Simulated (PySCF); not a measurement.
NaH, SMILES [NaH].

Coordinates come from a PBE0-D3(BJ)/def2-TZVPD optimisation.

Vertical ionisation energy (IE) and electron affinity (EA) in eV. Rows of orbital energies are one-electron estimates. Where ΔSCF, EOM or ADC give a negative EA the extra electron is unbound and the value depends on the basis.

| level | IE | EA |
|---|---|---|
| −ε(HOMO), −ε(LUMO), CAM-B3LYP/def2-TZVPD (PySCF) | 6.48 | 0.83 |
| −ε(HOMO), −ε(LUMO), HF/def2-TZVPD (PySCF) | 7.48 | 0.13 |
